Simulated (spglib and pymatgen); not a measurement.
## CdPbF6: one structure

An unreduced description of a crystal follows.

```
CdPbF6
1.0
    2.58787     3.15988     3.35857
    3.05643    -4.63015    -2.16160
    6.77522    -1.33259    -3.96674
Cd F Pb
1 6 1
Direct
  0.16429   0.76396   0.92345
  0.00860   0.12800   0.81919
  0.31998   0.39992   0.02772
  0.68403   0.43921   0.50798
  0.64455   0.08871   0.33892
  0.31980   0.76378   0.18341
  0.00878   0.76414   0.66349
  0.16429   0.76396   0.42345
```

Task: Determine the space group and list the independent atoms.

Result: Trigonal, point group -3, Pearson symbol hR8; the primitive cell holds 8 atoms. Sites, in one of the equivalent choices of origin:

Space group R-3, hexagonal axes (No. 148); a = b = 5.2879 Å, c = 15.3358 Å, α = β = 90.00°, γ = 120.00°

```
atom  site  symmetry       x       y       z
----  ----  --------  ------  ------  ------
Cd      3b       -3.  0.0000  0.0000  0.5000
Pb      3a       -3.  0.0000  0.0000  0.0000
F      18f         1  0.0045  0.3201  0.0801
```

The structure is the DFT-relaxed one (GGA, GGA+U or r2SCAN) of Materials Project entry mp-37216. By spglib and pymatgen, symprec 0.01 Å.
